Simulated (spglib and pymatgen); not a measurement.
# KZn₂P₂HO₈ structure problem

An unreduced description of a crystal follows.

```cif
data_H2K2O16P4Zn4
_chemical_formula_sum 'H2 K2 O16 P4 Zn4'
_space_group_name_H-M_alt 'P 1'
_space_group_IT_number 1
_cell_length_a 8.93349
_cell_length_b 8.92623
_cell_length_c 9.56362
_cell_angle_alpha 96.749
_cell_angle_beta 103.694
_cell_angle_gamma 34.454
loop_
_space_group_symop_operation_xyz
  'x, y, z'
loop_
_atom_site_label
_atom_site_type_symbol
_atom_site_fract_x
_atom_site_fract_y
_atom_site_fract_z
_atom_site_occupancy
H1 H 0.24641 0.10920 0.87044 1
H2 H 0.31261 0.21040 0.65344 1
K1 K 0.68361 0.45070 0.94124 1
K2 K 0.87541 0.86890 0.58264 1
O1 O 0.99601 0.67990 0.16404 1
O2 O 0.31341 0.72170 0.10824 1
O3 O 0.09751 0.12000 0.22744 1
O4 O 0.13171 0.20050 0.57934 1
O5 O 0.53621 0.79040 0.13954 1
O6 O 0.46151 0.19960 0.29644 1
O7 O 0.56301 0.63970 0.35984 1
O8 O 0.24561 0.59790 0.41564 1
O9 O 0.38001 0.75720 0.66394 1
O10 O 0.42731 0.11910 0.94454 1
O11 O 0.43631 0.19830 0.70144 1
O12 O 0.86401 0.18230 0.59114 1
O13 O 0.02281 0.52920 0.38434 1
O14 O 0.17901 0.56240 0.85994 1
O15 O 0.12271 0.12130 0.82244 1
O16 O 0.69501 0.13730 0.93274 1
P1 P 0.36671 0.82810 0.20754 1
P2 P 0.19231 0.49150 0.31634 1
P3 P 0.12541 0.06320 0.65744 1
P4 P 0.43361 0.25640 0.86644 1
Zn1 Zn 0.96401 0.36070 0.37084 1
Zn2 Zn 0.50021 0.55310 0.49884 1
Zn3 Zn 0.59501 0.95890 0.15304 1
Zn4 Zn 0.05881 0.76650 0.02504 1
```

Q: Reduce this cell to its standard setting and name the space group.

A: Triclinic, point group -1, Pearson symbol aP28; the primitive cell holds 28 atoms. Sites, in one of the equivalent choices of origin:

Space group P-1 (No. 2); a = 5.2893 Å, b = 8.9262 Å, c = 9.5636 Å, α = 96.75°, β = 101.62°, γ = 107.15°

```csv
atom,site,symmetry,x,y,z
K,2i,1,0.5959,0.3050,0.3207
Zn,2i,1,0.2207,0.6140,0.2369
Zn,2i,1,0.3155,0.1146,0.8911
H,2i,1,0.0331,0.0837,0.3915
P,2i,1,0.9128,0.2445,0.0544
P,2i,1,0.1541,0.2507,0.6045
O,2i,1,0.0339,0.5958,0.8463
O,2i,1,0.2835,0.7634,0.0979
O,2i,1,0.7433,0.1127,0.1224
O,2i,1,0.1820,0.2218,0.0345
O,2i,1,0.4155,0.3930,0.6708
O,2i,1,0.1478,0.1071,0.6826
O,2i,1,0.1005,0.6979,0.4020
O,2i,1,0.1568,0.1953,0.4395
```

Structure: Materials Project mp-1193724, relaxed with DFT. (spglib and pymatgen; tolerance 0.01 Å.)
